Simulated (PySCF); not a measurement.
**Computed properties of 2,3-dichlorobuta-1,3-diene (C₄H₄Cl₂), SMILES C=C(Cl)C(=C)Cl**

2,3-dichlorobuta-1,3-diene (C₄H₄Cl₂), SMILES C=C(Cl)C(=C)Cl. Geometry optimised at B3LYP-D3(BJ)/def2-SVP. The values are those of a single conformer. All values are computed for the isolated molecule unless a solvent is named; none is compared with measurement here.

**Structure.** The optimised structure has C2h symmetry. All 24 harmonic modes at B3LYP-D3(BJ)/def2-SVP (PySCF) are real, so it is a minimum. With heavy atoms numbered as in [CH2:1]=[C:2]([Cl:3])[C:4](=[CH2:5])[Cl:6], the shortest bond between them is C1–C2 at 1.339 Å and the longest C4–Cl6 at 1.758 Å.

**Vibrations.** The strongest infrared lines (harmonic, unscaled, degenerate partners summed) lie at 914 cm⁻¹ (70 km/mol, H 72 %, C 28 %), 714 cm⁻¹ (66 km/mol, C 56 %, Cl 26 %, H 18 %), 1652 cm⁻¹ (56 km/mol, C 88 %, H 12 %). The softest mode is at 62 cm⁻¹ and the zero-point energy is 41.9 kcal/mol.

**Electronic structure.** ωB97X/def2-TZVP (PySCF) places the frontier levels at -9.54 and 0.46 eV, a gap of 10.00 eV, and gives a dipole moment of 0.00 D and a mean polarisability of 73.3 bohr³. PBE/def2-TZVP (PySCF) at the same geometry gives -6.27 and -2.51 eV, so its gap is 6.24 eV narrower. An orbital gap is neither the optical nor the fundamental gap.

**Excitations.** TDA-B3LYP/def2-SVPD (PySCF) has S1 at 5.46 eV (227 nm, f = 0.000, dark); the most intense of the 10 singlets computed lies at 5.70 eV (f = 0.51). T1 (TDA) is at 3.08 eV, 2.38 eV under S1. TDA-PBE/def2-SVPD (PySCF) puts S1 at 4.82 eV. No vertical singlet excitation falls in the visible range (under 3.1 eV).

**NMR.** GIAO shifts at B3LYP/pcSseg-1 (PySCF) (non-relativistic, atoms alike by connectivity averaged): ¹³C from 127.4 to 153.1 ppm against TMS; ¹H at 6.2 ppm against TMS. Without spin–orbit terms, shifts of atoms bonded to Cl or Br come out too high.
